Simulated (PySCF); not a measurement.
Gas-phase reaction: FO + 3 AlF₂ = Al₂F₆ + AlOF

Method: PySCF energies plus ideal-gas RRHO corrections (1 bar). The comparison is the NASA 1993 polynomial table, which mixes measured and estimated data. After a fit of one offset per element over all species, the range-separated, M06-2X, PBE0/def2-QZVP and CCSD(T)/def2-TZVPP enthalpies, where run, lie to one side of the table for AlF₂ (+60 kJ/mol), Al₂F₆ (+36 kJ/mol), AlOF (+153 kJ/mol): a fault of the table's entry, another state or a shared error of the levels is possible; this was not checked at source. † marks an energy on the PBE0/def2-TZVP geometry and frequencies; other levels use their own. MP2 and CCSD(T) freeze the core. 6-31G* has spherical d functions here. Open shells (unrestricted): FO (multiplicity 2), AlF₂ (multiplicity 2); the rest are closed-shell singlets. Spin-orbit splitting is ignored; it lowers the true energy and changes the entropy of FO. B3LYP is the form with VWN-RPA correlation. MP2 isn't extrapolated to the basis-set limit. CCSD(T) isn't extrapolated to the basis-set limit. The table's entry may be an old estimate for FO, AlF₂, Al₂F₆, AlOF (not checked at source). Warning, large T1 diagnostic: AlOF (CCSD(T)/def2-SVP†).

```
level              ΔH°(298 K), kJ
-----------------  --------------
table                     -1240.3
B3LYP/6-31G*              -1198.1
CCSD(T)/def2-SVP†               …
MP2/def2-SVP†             -1312.5
PBE/def2-SVP                    …
PBE0/def2-QZVP†                 …
```

**Question.** Some entries are withheld; supply them.

**Answer.** 
- CCSD(T)/def2-SVP†, ΔH°(298 K), kJ: -1255.0
- PBE/def2-SVP, ΔH°(298 K), kJ: -1178.3
- PBE0/def2-QZVP†, ΔH°(298 K), kJ: -1157.8
